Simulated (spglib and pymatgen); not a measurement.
Space group Pnma (No. 62); a = 7.2543 Å, b = 4.5447 Å, c = 7.4879 Å, α = β = γ = 90.00°

```json
[
 {"atom": "Er", "site": "4c", "symmetry": ".m.", "x": "0.4815", "y": "0.2500", "z": "0.2838"},
 {"atom": "Co", "site": "4c", "symmetry": ".m.", "x": "0.1570", "y": "0.2500", "z": "0.5663"},
 {"atom": "Sn", "site": "4c", "symmetry": ".m.", "x": "0.2136", "y": "0.7500", "z": "0.4002"}
]
```

Q: Decompose the zone-centre vibrations into irreducible representations and say which are IR or Raman active.

A: Point group mmm, 12 atoms in the primitive cell, 36 modes. Γ = 6Ag + 3B1g + 6B2g + 3B3g + 3Au + 6B1u + 3B2u + 6B3u. Acoustic: B1u + B2u + B3u. IR active: 5B1u + 2B2u + 5B3u. Raman active: 6Ag + 3B1g + 6B2g + 3B3g. Silent: 3Au. (Labels as in phonopy's character tables, standard setting.)

The structure is the DFT-relaxed one (GGA, GGA+U or r2SCAN) of Materials Project entry mp-11851. By spglib and pymatgen, symprec 0.01 Å.
